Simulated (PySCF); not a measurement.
Gas-phase reaction: SnH₃F + 2 SnCl₃ + 4 F₂ → 3 Cl₂ + 3 SnHF₃, at 1600 K and a standard pressure of 1 bar. Level: PBE/def2-SVP.

Energies from PySCF, thermal terms from the rigid-rotor harmonic-oscillator model, ideal gas at 1 bar. Open shells (unrestricted): SnCl₃ (multiplicity 2); the rest are closed-shell singlets. Sn: scalar-relativistic def2 core potential, no spin-orbit coupling. SnH₃F, SnCl₃, SnHF₃: computed as isolated molecules; such fragments, hydroxides, amides, oligomers or adducts are transient or little studied in the gas. The harmonic model lacks anharmonicity and excited electronic states, which grow with temperature; levels with a mode under 35 cm⁻¹ are left out. Soft modes under 120 cm⁻¹ make the harmonic entropy rough for SnCl₃.

```tsv
species	E (Ha)	H(1600 K) − E (kJ/mol)	S°(1600 K) (J/mol/K)
SnH₃F	-315.74436	184.0	405.9
SnCl₃	-1594.01199	133.4	492.7
F₂	-199.16845	60.7	260.5
Cl₂	-919.69088	60.1	285.4
SnHF₃	-513.96525	177.7	476.1
```
E: electronic energy; H − E holds the zero-point and thermal terms. 1 Ha = 2625.5 kJ/mol.

### Question
Work out ΔH°, ΔS°, ΔG° and log10 K from these numbers.

### Answer
1. ΔE = 3×(-919.69088) + 3×(-513.96525) − 1×(-315.74436) − 2×(-1594.01199) − 4×(-199.16845) = -0.52625 Ha = -1381.7 kJ.
2. Δ(H − E) = 3×(60.1) + 3×(177.7) − 1×(184.0) − 2×(133.4) − 4×(60.7) = 19.8 kJ, so ΔH° = -1361.9 kJ.
3. ΔS° = 3×(285.4) + 3×(476.1) − 1×(405.9) − 2×(492.7) − 4×(260.5) = -148.8 J/K; the number of gas molecules changes by -1.
4. ΔG° = ΔH° − TΔS° = -1361.9 − 1600×(-148.8)/1000 = -1123.8 kJ.
5. log10 K = −ΔG°/(RT ln 10) = 36.69, with RT ln 10 = 30.63 kJ/mol; at standard pressures the products are favoured.
6. A shift of 10 kJ in ΔE would move log10 K by 0.33 here.
For scale, ΔH°(298 K) is -1378 kJ at this level, -1656 kJ at ωB97M-V/def2-TZVP†, and runs from -1738 to -1031 kJ over the 17 levels computed († marks an energy on the PBE0/def2-TZVP geometry).
